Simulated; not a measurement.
YGe in Pm-3m

Space group Pm-3m (No. 221); a = b = c = 3.5856 Å, α = β = γ = 90.00°

```tsv
atom	site	symmetry	x	y	z
Y	1a	m-3m	0.0000	0.0000	0.0000
Ge	1b	m-3m	0.5000	0.5000	0.5000
```

Task: Decompose the zone-centre vibrations into irreducible representations and say which are IR or Raman active.

Result: Point group m-3m, 2 atoms in the primitive cell, 6 modes. Γ = 2T1u. Acoustic: T1u. IR active: T1u. Raman active: none. Silent: none. (Labels as in phonopy's character tables, standard setting.)

Task: Can this crystal be polar, piezoelectric or chiral, and how many independent tensor components has it?

Result: 
| Item | Result |
|---|---|
| Point group | m-3m |
| Centre of inversion | yes |
| Chiral (Sohncke) group | no |
| Spontaneous polarisation | forbidden |
| Dielectric tensor | 1 independent; non-zero ε11, ε22, ε33 |
| Piezoelectric tensor | all zero |
| Elastic tensor | 3 independent; non-zero C11, C12, C13, C22, C23, C33, C44, C55, C66 |

(Cartesian frame: a along x, b in the xy plane; Voigt indices.)

Cell and atoms are relaxed ones (r2SCAN, not spin-polarised, no dispersion term). This is a model phase: the elements were set into a structure type, and it need not exist. Analysis: spglib and pymatgen, 0.01 Å.
